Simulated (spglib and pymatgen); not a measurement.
Space group R-3m, hexagonal axes (No. 166); a = b = 2.7953 Å, c = 14.2395 Å, α = β = 90.00°, γ = 120.00°

```csv
atom,site,symmetry,x,y,z
Ag,3a,-3m,0.0000,0.0000,0.0000
Pt,3b,-3m,0.0000,0.0000,0.5000
```

Question: Expand the sites to the full conventional cell.

Answer: 6 atoms, in fractional coordinates:

| atom | x | y | z |
|---|---|---|---|
| Ag | 0.0000 | 0.0000 | 0.0000 |
| Ag | 0.3333 | 0.6667 | 0.6667 |
| Ag | 0.6667 | 0.3333 | 0.3333 |
| Pt | 0.0000 | 0.0000 | 0.5000 |
| Pt | 0.3333 | 0.6667 | 0.1667 |
| Pt | 0.6667 | 0.3333 | 0.8333 |

Structure: Materials Project mp-1229015, relaxed with DFT. Analysis: spglib and pymatgen, 0.01 Å.
